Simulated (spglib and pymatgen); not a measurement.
Space group Pnnm (No. 58); a = 6.877 Å, b = 9.489 Å, c = 5.598 Å, α = β = γ = 90.00°

```tsv
atom	site	symmetry	x	y	z
K	4g	..m	0.2329	0.1679	0.5000
K	2d	..2/m	0.5000	0.0000	0.0000
Tb	2a	..2/m	0.0000	0.0000	0.0000
B	4g	..m	0.2626	0.3339	0.0000
O	8h	1	0.2986	0.4034	0.2158
O	4g	..m	0.1934	0.1960	0.0000
```

The cell is strained by -2 % along [010]; perpendicular directions and fractional coordinates are kept.

What space group results, and how do the sites split?

Orthorhombic, point group mmm (order 8, from 8), Pearson symbol oP24. (No energy is implied.) Sites in one of the equivalent settings:

Space group Pnnm (No. 58); a = 6.877 Å, b = 9.299 Å, c = 5.598 Å, α = β = γ = 90.00°

```tsv
atom	site	symmetry	x	y	z
K	4g	..m	0.2329	0.1679	0.5000
K	2d	..2/m	0.5000	0.0000	0.0000
Tb	2a	..2/m	0.0000	0.0000	0.0000
B	4g	..m	0.2626	0.3339	0.0000
O	8h	1	0.2986	0.4034	0.2158
O	4g	..m	0.1934	0.1960	0.0000
```

The structure is the DFT-relaxed one (GGA, GGA+U or r2SCAN) of Materials Project entry mp-1211631. Analysis: spglib and pymatgen, 0.01 Å.
